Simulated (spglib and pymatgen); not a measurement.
```
CELL_PARAMETERS angstrom
      6.81279     0.00000     0.00000
      0.00000     4.17576     0.00000
      0.00000     0.00000     7.19570
ATOMIC_POSITIONS crystal
  Er 0.49217 0.25000 0.20727
  Er 0.50783 0.75000 0.79273
  Er 0.00783 0.75000 0.70727
  Er 0.99217 0.25000 0.29273
  Ni 0.30841 0.75000 0.41838
  Ni 0.69159 0.25000 0.58162
  Ni 0.19159 0.25000 0.91838
  Ni 0.80841 0.75000 0.08162
  Ge 0.30179 0.25000 0.58871
  Ge 0.69821 0.75000 0.41129
  Ge 0.19821 0.75000 0.08871
  Ge 0.80179 0.25000 0.91129
```

Question: Reduce this cell to its standard setting and name the space group.

Answer: Orthorhombic, point group mmm, Pearson symbol oP12; the primitive cell holds 12 atoms. Sites, in one of the equivalent choices of origin:

Space group Pnma (No. 62); a = 6.8128 Å, b = 4.1758 Å, c = 7.1957 Å, α = β = γ = 90.00°

```csv
atom,site,symmetry,x,y,z
Er,4c,.m.,0.4922,0.2500,0.2073
Ni,4c,.m.,0.1916,0.2500,0.9184
Ge,4c,.m.,0.1982,0.7500,0.0887
```

Structure: Materials Project mp-20676, relaxed with DFT. Worked out with spglib and pymatgen to 0.01 Å.
